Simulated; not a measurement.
Input file for the program: U-wB97X-V/cc-pV(T+d)Z on SiF, 2S+1 = 2, a point of a bond scan (R = 5.180 Å). Files ending in .json are basis or fitting sets from the Basis Set Exchange.

Input for the program:
```yaml
crystal:
  periodic: [false, false, false]
  atoms:
    - {symbol: Si, position_ang: [-0.00000000, -0.00000000, -0.63347173]}
    - {symbol: F, position_ang: [0.00000000, 0.00000000, 4.54691931]}
basis:
  gaussian:
    orbitals: cc-pV_T+d_Z.json
hamiltonian:
  xc: {name: wB97X-V}
magnetization: {spin_polarized: true, initial_magnetization: 1}
```

Question: Predict the final total energy.

Answer: -389.0488 hartree. Its determinant has ⟨S²⟩ = 1.75, a mixture of spin states.

Question: How many basis functions does it have, and what does it roughly cost on one machine?

Answer: 69 functions; about 16 core-seconds (a rough figure).
